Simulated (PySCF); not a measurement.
Gas-phase reaction: 2 PH2 ⇌ 2 PH + H2

Energies from PySCF, thermal terms from the rigid-rotor harmonic-oscillator model, ideal gas at 1 bar. † marks an energy on the PBE0/def2-TZVP geometry and frequencies. MP2 and CCSD(T) freeze the core. Open shells (unrestricted): PH2 (multiplicity 2), PH (multiplicity 3); the rest are closed-shell singlets. PH2: computed as isolated molecules; such fragments, hydroxides, amides, oligomers or adducts are transient or little studied in the gas. MP2 isn't extrapolated to the basis-set limit. CCSD(T) isn't extrapolated to the basis-set limit.

```
level                ΔH°(298 K), kJ
-------------------  --------------
BLYP/def2-TZVP†                 208
CCSD(T)/def2-TZVPP†             ___
MP2/def2-SVP†                   176
PBE0/def2-QZVP†                 215
r2SCAN/def2-TZVP†               ___
```

**Question.** Some entries are withheld; supply them.

**Answer.** 
- CCSD(T)/def2-TZVPP†, ΔH°(298 K), kJ: 195
- r2SCAN/def2-TZVP†, ΔH°(298 K), kJ: 212
